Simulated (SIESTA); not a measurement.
Worked example: self-consistent single point of a (100) slab of KF (cut from a parent of space group no. 225; 8 atoms in the cell) in SIESTA.

Method of the run: GGA PBE, numerical atomic orbitals TZP, PseudoDojo PBE standard norm-conserving potentials (rewritten from UPF to PSML) run with SIESTA.

```xyz
8
Lattice="3.8019 0.0000 0.0000 -3.8019 3.8019 0.0000 0.0000 0.0000 22.0651" Properties=species:S:1:pos:R:3 pbc="T T T"
F      0.0000     0.0000     7.0000
F     -1.9010     1.9010     9.6884
F      0.0000     0.0000    12.3768
F     -1.9010     1.9010    15.0651
K      0.0000     0.0000     9.6884
K     -1.9010     1.9010     7.0000
K      0.0000     0.0000    15.0651
K     -1.9010     1.9010    12.3768
```

Reference input (self-consistent single point, DFT, GGA PBE, numerical atomic orbitals TZP, PseudoDojo PBE standard norm-conserving potentials (rewritten from UPF to PSML)): XC.functional = GGA; XC.authors = PBE; potentials = PseudoDojo PBE standard; PAO.BasisSize = TZP; PAO.EnergyShift = 0.01 Ry; MeshCutoff = 350 Ry; kgrid.MonkhorstPack = 4 4 1; OccupationFunction = FD; ElectronicTemperature = 580.23 K; MaxSCFIterations = 150; SCF.Mixer.Method = Pulay; SCF.Mixer.Weight = 0.25. This run's input differs from it in these lines:

```diff
@@ -32,3 +32,3 @@
 PAO.EnergyShift              0.01 Ry
-MeshCutoff                   350 Ry
+MeshCutoff                   175 Ry
 %block kgrid.MonkhorstPack
```

Output (repeated stretches shortened):

```
        iscf     Eharris(eV)        E_KS(eV)     FreeEng(eV)     dDmax    Ef(eV) dHmax(eV)
   scf:    1    -5953.051563    -5955.699321    -5955.699321  2.444245 -6.830722 10.102352
   scf:    2    -5962.026795    -5959.350036    -5959.350036  0.467911 -7.044861  4.377980
   scf:    3    -5960.116717    -5960.037773    -5960.037773  0.397386 -3.949353  0.539037
   scf:    4    -5960.043115    -5960.083568    -5960.083568  0.261362 -4.066897  0.880651
   scf:    5    -5960.121491    -5960.105358    -5960.105358  0.036816 -4.092228  0.386839
   [... 2 lines left out ...]
   scf:    8    -5960.109544    -5960.109798    -5960.109798  0.014726 -4.061746  0.048168
   scf:    9    -5960.109915    -5960.109891    -5960.109891  0.005078 -4.060034  0.003041
   scf:   10    -5960.109891    -5960.109891    -5960.109891  0.000284 -4.059978  0.000683
   scf:   11    -5960.109891    -5960.109891    -5960.109891  0.000049 -4.059954  0.000052
SCF Convergence by DM+H criterion
max |DM_out - DM_in|         :     0.0000492728
max |H_out - H_in|      (eV) :     0.0000523140
SCF cycle converged after 11 iterations

Using DM_out to compute the final energy and forces

siesta: E_KS(eV) =            -5960.1099

siesta: E_KS - E_eggbox =     -5960.1099

siesta: Atomic forces (eV/Ang):
     1   -0.000000   -0.000000    0.099018
     2    0.000000    0.000000   -0.000733
     3   -0.000000   -0.000000    0.000608
     4   -0.000000    0.000000   -0.098922
     5    0.000000    0.000000    0.067941
     6   -0.000000    0.000000   -0.044400
     7   -0.000000    0.000000    0.044517
     8   -0.000000   -0.000000   -0.068043
   Tot    0.000000    0.000000   -0.000013
   Max    0.099018
   Res    0.036963    sqrt( Sum f_i^2 / 3N )
   Max    0.099018    constrained

   [... lines left out ...]
siesta: FreeEng =     -5960.109891
   [... lines left out ...]

siesta: Cell volume =        318.944596 Ang**3

siesta: Pressure (static):
siesta:                Solid            Molecule  Units
siesta:          -0.00004177         -0.00003470  Ry/Bohr**3
siesta:          -0.00383477         -0.00318615  eV/Ang**3
siesta:          -6.14398307         -5.10477077  kBar

siesta: Electric dipole (a.u.)  =    0.000000    0.000000    0.000000
siesta: Electric dipole (Debye) =    0.000000    0.000000    0.000001
```

The run converged in 11 iterations. Against the reference run the free energy falls by 1.5 meV/atom, the largest force hardly changes (0.098 to 0.099 eV/Å) and the gap on the mesh moves little (4.818 to 4.816 eV).

The starting cell has typed, rounded lattice constants, without a prior relaxation at this level. The slab is cut from that crystal, and its faces are unrelaxed. Its lattice was rescaled by up to half a per cent. Spin polarisation is off, though cut faces can carry moments; a gap of a slab can lie between surface states. Values carry the incompleteness of an atom-centred basis. The basis of the alkali or alkaline-earth atoms may lack their empty d shell, which can raise the gap.

Cost on one core of a shared machine: roughly 40 s.
